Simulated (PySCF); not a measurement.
Gas-phase reaction: GaI3 + 5 CF4 = GaI + 5 CF2 + 2 IF5

Energies from PySCF (xtb for GFN2), thermal terms from the rigid-rotor harmonic-oscillator model, ideal gas at 1 bar. † marks an energy on the PBE0/def2-TZVP geometry and frequencies; other levels use their own. CCSD(T) freezes the core. All species are closed-shell singlets. I: scalar-relativistic def2 core potential, no spin-orbit coupling. Ga: all electrons, no relativistic terms. CCSD(T) isn't extrapolated to the basis-set limit.

| level | ΔH°(298 K), kJ |
|---|---|
| BLYP/def2-TZVP† | (withheld) |
| CCSD(T)/def2-TZVPP† | 2342 |
| GFN2-xTB | (withheld) |
| HF/def2-TZVP† | 2597 |
| PBE/def2-TZVP† | 2067 |
| PBE0/def2-SVP† | 2854 |
| PBE0/def2-TZVP | (withheld) |
| r2SCAN/def2-TZVP† | 2231 |
| LDA/def2-TZVP† | (withheld) |

**Question.** What belongs in the gaps?

**Answer.** 
- BLYP/def2-TZVP†, ΔH°(298 K), kJ: 1900
- GFN2-xTB, ΔH°(298 K), kJ: 2609
- PBE0/def2-TZVP, ΔH°(298 K), kJ: 2331
- LDA/def2-TZVP†, ΔH°(298 K), kJ: 2335
